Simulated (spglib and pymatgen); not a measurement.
Space group Cmce (No. 64); a = 9.814 Å, b = 7.698 Å, c = 7.750 Å, α = 90.00°, β = 90.00°, γ = 90.00°

| atom | site | symmetry | x | y | z |
|---|---|---|---|---|---|
| Fe | 8f | m.. | 0.0000 | 0.1932 | 0.3122 |
| Fe | 8d | 2.. | 0.2830 | 0.0000 | 0.0000 |
| Si | 16g | 1 | 0.1267 | 0.4556 | 0.2729 |
| Si | 16g | 1 | 0.1282 | 0.2266 | 0.0494 |

Describe the stacking of atomic layers parallel to (100) and the surface mesh of an ideal cut.

Surface mesh 7.698 Å × 7.750 Å, angle 90.0°, area 59.66 Å². The stacking repeats (up to a lateral shift) every 4.907 Å. Layers (atoms within 0.1 Å grouped), per mesh:

```
layer  height (Å)  atoms  gap to next (Å)
-----  ----------  -----  ---------------
1            0.00    Fe4             1.25
2            1.25    Si8             0.88
3            2.13    Fe2             0.65
4            2.78    Fe2             0.88
5            3.66    Si8             1.25
```

The structure is the DFT-relaxed one (GGA, GGA+U or r2SCAN) of Materials Project entry mp-1714. By spglib and pymatgen, symprec 0.01 Å.
